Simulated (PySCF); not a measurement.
Gas-phase reaction: SiCl2 ⇌ Si + Cl2

Energies from PySCF (xtb for GFN2), thermal terms from the rigid-rotor harmonic-oscillator model, ideal gas at 1 bar. 'Table' is the NASA 1993 thermochemical table (part measured, part estimated). † marks an energy on the PBE0/def2-TZVP geometry and frequencies; other levels use their own. MP2 freezes the core. Open shells (unrestricted): Si (multiplicity 3); the rest are closed-shell singlets. GFN2 has no spin-polarisation term. Spin-orbit splitting is ignored; it lowers the true energy and changes the entropy of Si. MP2 isn't extrapolated to the basis-set limit. The table's entry may be an old estimate for SiCl2 (not checked at source).

```csv
level,"ΔH°(298 K), kJ"
table,618.6
BLYP/def2-TZVP†,598.5
GFN2-xTB,594.8
HF/def2-TZVP†,527.1
MP2/def2-SVP†,604.9
PBE0/def2-QZVP†,(withheld)
PBE0/def2-SVP†,(withheld)
r2SCAN/def2-TZVP†,(withheld)
LDA/def2-TZVP†,662.1
ωB97M-V/def2-TZVP†,634.4
ωB97X-V/def2-TZVP†,(withheld)
```

Q: Complete the blanks.

A: 
- PBE0/def2-QZVP†, ΔH°(298 K), kJ: 610.0
- PBE0/def2-SVP†, ΔH°(298 K), kJ: 620.2
- r2SCAN/def2-TZVP†, ΔH°(298 K), kJ: 622.9
- ωB97X-V/def2-TZVP†, ΔH°(298 K), kJ: 625.7
